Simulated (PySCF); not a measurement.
Gas-phase reaction: InF + 2 ClF + O₃ → InCl₂ + 3 FO

Method: PySCF energies (xtb for GFN2) plus ideal-gas RRHO corrections (1 bar). † marks an energy on the PBE0/def2-TZVP geometry and frequencies; other levels use their own. MP2 freezes the core. Open shells (unrestricted): InCl₂ (multiplicity 2), FO (multiplicity 2, electronic degeneracy 4); the rest are closed-shell singlets. GFN2 has no spin-polarisation term. Spin-orbit splitting is ignored; it lowers the true energy and changes the entropy of FO. B3LYP is the form with VWN-RPA correlation. In: scalar-relativistic def2 core potential, no spin-orbit coupling. InCl₂: computed as isolated molecules; such fragments, hydroxides, amides, oligomers or adducts are transient or little studied in the gas. MP2 isn't extrapolated to the basis-set limit; its ΔH°(298 K) is 387.1 kJ in def2-SVP and 476.0 kJ in def2-TZVPP. The harmonic model lacks anharmonicity and excited electronic states, which grow with temperature; levels with a mode under 35 cm⁻¹ are left out. Strong static correlation: O₃. Soft modes under 120 cm⁻¹ make the harmonic entropy rough for InCl₂.

| level | ΔE electronic, kJ | ΔH°(298 K), kJ | ΔS°(298 K), J/K | ΔG°(1600 K), kJ |
|---|---|---|---|---|
| B3LYP/def2-TZVP† | 327 | 322 | 56 | 225 |
| GFN2-xTB | 759 | 756 | 56 | 661 |
| MP2/def2-SVP† | 392 | 387 | 56 | 291 |
| LDA/def2-TZVP† | 474 | 469 | 56 | 373 |
| ωB97M-V/def2-TZVP† | 319 | 314 | 56 | 217 |
ΔH° is lowest at ωB97M-V/def2-TZVP† and highest at GFN2-xTB. No reference value is set beside these.
